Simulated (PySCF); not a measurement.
Gas-phase reaction: InCl3.NH3 → InCl3 + NH3

Computed with PySCF and rigid-rotor harmonic-oscillator thermochemistry at 1 bar. † marks an energy on the PBE0/def2-TZVP geometry and frequencies. MP2 and CCSD(T) freeze the core. All species are closed-shell singlets. In: scalar-relativistic def2 core potential, no spin-orbit coupling. Adducts (InCl3.NH3) have no counterpoise correction, and HF, PBE, BLYP, B3LYP and PBE0 lack dispersion. InCl3.NH3: computed as isolated molecules; such fragments, hydroxides, amides, oligomers or adducts are transient or little studied in the gas. MP2 isn't extrapolated to the basis-set limit. CCSD(T) isn't extrapolated to the basis-set limit.

CCSD(T)/def2-SVP† gives ΔH°(298 K) = 139 kJ.

**Question.** What do PBE/def2-TZVP†, MP2/def2-TZVPP†, HF/def2-TZVP† give?

**Answer.** PBE/def2-TZVP†: 106 kJ; MP2/def2-TZVPP†: 127 kJ; HF/def2-TZVP†: 111 kJ. For scale, ΔH°(298 K) is 139 kJ at this level, 125 kJ at ωB97M-V/def2-TZVP†, and runs from 90 to 145 kJ over the 16 levels computed.
